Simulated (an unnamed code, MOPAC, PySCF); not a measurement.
Reaction (SMILES): CC(C)O [propan-2-ol] + H+ → CC(C)[OH2+] (at O, the best of the heteroatom sites tried; carbon was not tried)

Property: proton affinity (enthalpy at 298 K), in kcal/mol. Positive where the reaction releases energy. Set-up: non-relativistic; no spin-orbit coupling; 6-311+G** with 5d; six Cartesian d functions in 6-31G* and its kin unless marked 5d; valence correlation only; dispersion terms only where a functional's name holds one. CBS(X,Y): correlation extrapolated as X^-3; Hartree-Fock from the larger set. [CCSD(T)-MP2]/basis is that difference in the basis named. Ab initio and DFT rows: single points at B3LYP-D3(BJ) geometries (unnamed code), with unscaled harmonic terms from B3LYP/6-31G* at its own minima. Semi-empirical rows: MOPAC heats of formation at their own minima for 298 K, the proton's as measured.

Coupled cluster (unnamed code) is a level with limits of its own, used here on species with T1 under 0.025 (0.045 for open shells) and stable references: RI-MP2/CBS(cc-pVTZ,cc-pVQZ)+[CCSD(T)-MP2]/cc-pVTZ.

Value to compare with, RI-MP2/CBS(cc-pVTZ,cc-pVQZ)+[CCSD(T)-MP2]/cc-pVTZ (unnamed code): 190.3 kcal/mol.

| level | program | proton affinity (enthalpy at 298 K) (kcal/mol) | difference |
|---|---|---|---|
| PM6 | MOPAC | 194.3 | 4.0 |
| HF/6-311+G** | unnamed code | 195.2 | 4.9 |
| SVWN5/6-31G* | unnamed code | 187.8 | -2.5 |
| B3LYP/6-31G* | unnamed code | 193.4 | 3.1 |
| B3LYP/6-31+G* | unnamed code | 188.7 | -1.6 |
| PBE0/6-311+G** | unnamed code | 191.3 | 1.0 |
| M06-2X/6-31G* (5d) | PySCF | 190.1 | -0.2 |
| PBE/def2-TZVPD | unnamed code | 190.1 | -0.2 |
| r2SCAN-D4/def2-TZVPD | unnamed code + dftd4 | 191.6 | 1.3 |
| B3LYP-D3(BJ)/def2-TZVPD | unnamed code + dftd3 | 191.9 | 1.6 |

Among the 7 habitual levels, HF/6-311+G** lies farthest from RI-MP2/CBS(cc-pVTZ,cc-pVQZ)+[CCSD(T)-MP2]/cc-pVTZ (unnamed code) (4.9 kcal/mol) and M06-2X/6-31G* (5d) nearest (-0.2); 4 of 7 lie above it, and their mean absolute difference is 2.5 kcal/mol, the median 2.5. One case shows no general order.

The levels are drawn from those run, B3LYP/6-31G* more often than the rest, none by its result; runs whose electronic state is in doubt are left out.
